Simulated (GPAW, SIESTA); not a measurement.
A SIESTA input for a self-consistent single point of SrSi₂Ag₂ (P1, 5 atoms in the cell) (DFT, GGA PBEsol, numerical atomic orbitals DZP, PseudoDojo PBEsol standard norm-conserving potentials (rewritten from UPF to PSML)):

```
# files in the folder: Sr.psml Si.psml Ag.psml (PseudoDojo PBEsol standard)
SystemName  Sr(SiAg)2
SystemLabel Sr(SiAg)2

NumberOfAtoms                5
NumberOfSpecies              3
%block ChemicalSpeciesLabel
  1 38 Sr
  2 14 Si
  3 47 Ag
%endblock ChemicalSpeciesLabel
LatticeConstant              1.0 Ang
%block LatticeVectors
    -2.147920000    2.147920000    5.151130000
     2.147920000   -2.147920000    5.151130000
     2.147920000    2.147920000   -5.151130000
%endblock LatticeVectors
AtomicCoordinatesFormat      Ang
%block AtomicCoordinatesAndAtomicSpecies
     0.015026848   -0.019301209   -0.027847009  1
     0.020763943    0.045018255    6.321616119  2
     0.011229326    0.035715614    4.022115629  2
    -0.016349967    2.101744016    2.532759110  3
     2.117254146   -0.015260972    2.604746151  3
%endblock AtomicCoordinatesAndAtomicSpecies

XC.functional                GGA
XC.authors                   PBEsol
PAO.BasisSize                DZP
PAO.EnergyShift              0.01 Ry
MeshCutoff                   350 Ry
%block kgrid.MonkhorstPack
    4   0   0  0.0
    0   4   0  0.0
    0   0   6  0.0
%endblock kgrid.MonkhorstPack
OccupationFunction           FD
ElectronicTemperature        50.0 meV

MaxSCFIterations             150
SCF.Mixer.Method             Broyden
SCF.Mixer.Weight             0.2
SCF.Mixer.History            6
SCF.DM.Tolerance             1.0E-04
Diag.ParallelOverK           true
WriteForces                  true
```

Question: Write the same calculation as an input for GPAW.

Answer: One input that does it (others would too):

```python
from ase import Atoms
from ase.units import GPa
from gpaw import GPAW

atoms = Atoms(['Sr', 'Si', 'Si', 'Ag', 'Ag'],
              cell=[[-2.147920, 2.147920, 5.151130],
                    [2.147920, -2.147920, 5.151130],
                    [2.147920, 2.147920, -5.151130]],
              positions=[[0.015027, -0.019301, -0.027847],
                         [0.020764, 0.045018, 6.321616],
                         [0.011229, 0.035716, 4.022116],
                         [-0.016350, 2.101744, 2.532759],
                         [2.117254, -0.015261, 2.604746]],
              pbc=True)

calc = GPAW(mode={'name': 'pw', 'ecut': 550},
            xc='PBEsol',
            kpts={'size': (4, 4, 6), 'gamma': True},
            occupations={'name': 'fermi-dirac', 'width': 0.05},
            nbands=-11,
            convergence={'forces': 0.001},
            symmetry={'symmorphic': False, 'tolerance': 0.0005},
            maxiter=120,
            txt='-')

atoms.calc = calc

energy = atoms.get_potential_energy()
print('Energy (eV):', round(energy, 6))
forces = atoms.get_forces()
print('Forces (eV/Ang):')
print(forces.round(5))
stress = atoms.get_stress()
print('Stress (GPa, Voigt):', (stress / GPa).round(4))
```

Basis settings and potentials, where a program has them, do not carry over. This input uses DFT PBEsol, plane waves, GPAW PAW datasets PBEsol (made by gpaw-setup).

The starting cell comes from a database of computed structures (which also holds hypothetical and non-ambient phases and stackings), without a prior relaxation at this level. Its atoms were displaced at random from the sites of space group no. 139. For this run, on top of that: lattice scaled by 0.98.
